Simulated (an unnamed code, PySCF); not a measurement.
Gas-phase reaction in SMILES: CC(C)C[SiH2]Cl [chloro(2-methylpropyl)silane] + 5 [H][H] (H2) → 4 C (CH4) + Cl (HCl) + [SiH4] (SiH4)
Geometries: B3LYP-D3(BJ)/def2-TZVP minima from the unnamed code, one conformer each, not searched for the lowest. Frequencies are from the unnamed code or PySCF.

Property: energy of full hydrogenation (enthalpy at 298 K, with B3LYP-D3(BJ) rigid-rotor harmonic-oscillator terms), in kcal/mol. Valence correlation only, unless marked. No spin-orbit coupling. Non-relativistic. CBS(X,Y): correlation extrapolated as X^-3; Hartree-Fock from the larger set.

```csv
level,program,energy of full hydrogenation (kcal/mol)
HF/cc-pV(T+d)Z,unnamed code,-46.0
HF/cc-pV(Q+d)Z,unnamed code,-45.9
SVWN5/def2-TZVPD,unnamed code,-19.3
PBE/def2-TZVPD,unnamed code,-27.9
```

Task: What does CCSD(T)/CBS(cc-pV(T+d)Z,cc-pV(Q+d)Z) (unnamed code) give?

Result: -22.1 kcal/mol
